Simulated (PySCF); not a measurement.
Gas-phase reaction: GeH2F2 + 4 H ⇌ GeH4 + 2 HF

Energies from PySCF, thermal terms from the rigid-rotor harmonic-oscillator model, ideal gas at 1 bar. † marks an energy on the PBE0/def2-TZVP geometry and frequencies; other levels use their own. 6-31G* has spherical d functions here. Open shells (unrestricted): H (multiplicity 2); the rest are closed-shell singlets. B3LYP is the form with VWN-RPA correlation. Ge: all electrons, no relativistic terms. GeH2F2: computed as isolated molecules; such fragments, hydroxides, amides, oligomers or adducts are transient or little studied in the gas.

LDA/def2-TZVP† gives ΔH°(298 K) = -805 kJ.

### Question
What do r2SCAN/def2-TZVP†, B3LYP/6-31G*, M06-2X/def2-TZVP† give?

### Answer
r2SCAN/def2-TZVP†: -727 kJ; B3LYP/6-31G*: -690 kJ; M06-2X/def2-TZVP†: -706 kJ. For scale, ΔH°(298 K) is -805 kJ at this level, -745 kJ at ωB97M-V/def2-TZVP†, and runs from -805 to -494 kJ over the 20 levels computed.
